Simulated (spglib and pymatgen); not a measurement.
Pr3(Si3Pd10)2 structure problem

An unreduced description of a crystal follows.

```
CELL_PARAMETERS angstrom
      6.17022    12.34043     6.17022
      0.00000     6.17022     6.17022
      6.17022     6.17022    12.34043
ATOMIC_POSITIONS crystal
  Pd 0.29309 0.44614 0.23630
  Pd 0.02649 0.90884 0.07860
  Pd 0.06489 0.21794 0.46450
  Pd 0.67899 0.25634 0.07860
  Pd 0.06489 0.67434 0.46450
  Pd 0.02649 0.25634 0.07860
  Pd 0.52129 0.76154 0.46450
  Pd 0.33149 0.29884 0.07860
  Pd 0.67899 0.29884 0.73110
  Pd 0.83669 0.44614 0.69270
  Pd 0.67899 0.25634 0.42610
  Pd 0.06489 0.76154 0.92090
  Pd 0.33149 0.95134 0.07860
  Pd 0.02649 0.60384 0.73110
  Pd 0.67899 0.90884 0.42610
  Pd 0.33149 0.60384 0.42610
  Pd 0.29309 0.98974 0.69270
  Pd 0.67899 0.95134 0.73110
  Pd 0.29309 0.53334 0.69270
  Pd 0.67899 0.95134 0.07860
  Pr 0.42899 0.85384 0.82860
  Pr 0.92899 0.35384 0.32860
  Pr 0.67899 0.60384 0.07860
  Si 0.94605 0.33678 0.81154
  Si 0.94605 0.80266 0.34566
  Si 0.41193 0.33678 0.34566
  Si 0.41193 0.40502 0.81154
  Si 0.41193 0.87090 0.34566
  Si 0.94605 0.87090 0.81154
```

**Question.** Reduce this cell to its standard setting and name the space group.

**Answer.** Cubic, point group m-3m, Pearson symbol cF116; the primitive cell holds 29 atoms. Sites, in one of the equivalent choices of origin:

Space group Fm-3m (No. 225); a = 12.340 Å, b = 12.340 Å, c = 12.340 Å, α = 90.00°, β = 90.00°, γ = 90.00°

```tsv
atom	site	symmetry	x	y	z
Pr	8c	-43m	0.2500	0.2500	0.2500
Pr	4a	m-3m	0.0000	0.0000	0.0000
Si	24e	4m.m	0.0000	0.0000	0.2671
Pd	32f	.3m	0.3859	0.3859	0.3859
Pd	48h	m.m2	0.0000	0.1738	0.1738
```

The structure is the DFT-relaxed one (GGA, GGA+U or r2SCAN) of Materials Project entry mp-1209429. By spglib and pymatgen, symprec 0.01 Å.
